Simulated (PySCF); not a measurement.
Gas-phase reaction: (CH₃)₂NH + 4 C₂H₂ (acetylene) ⇌ N + 5 C₂H₃ (vinyl)

Energies from PySCF (xtb for GFN2), thermal terms from the rigid-rotor harmonic-oscillator model, ideal gas at 1 bar. † marks an energy on the PBE0/def2-TZVP geometry and frequencies; other levels use their own. Open shells (unrestricted): N (multiplicity 4), C₂H₃ (vinyl) (multiplicity 2); the rest are closed-shell singlets. GFN2 has no spin-polarisation term. B3LYP is the form with VWN-RPA correlation.

| level | ΔH°(298 K), kJ |
|---|---|
| B3LYP/def2-TZVP† | 983 |
| GFN2-xTB | 1693 |
| M06-2X/def2-TZVP† | 1045 |
| PBE/def2-TZVP† | 1010 |
| PBE0/def2-SVP† | 945 |
| PBE0/def2-TZVP | [?] |
| r2SCAN/def2-TZVP† | [?] |
| ωB97M-V/def2-TZVP† | [?] |
| ωB97X-V/def2-TZVP† | [?] |

Question: Complete the blanks.

Answer: 
- PBE0/def2-TZVP, ΔH°(298 K), kJ: 956
- r2SCAN/def2-TZVP†, ΔH°(298 K), kJ: 901
- ωB97M-V/def2-TZVP†, ΔH°(298 K), kJ: 1049
- ωB97X-V/def2-TZVP†, ΔH°(298 K), kJ: 1025
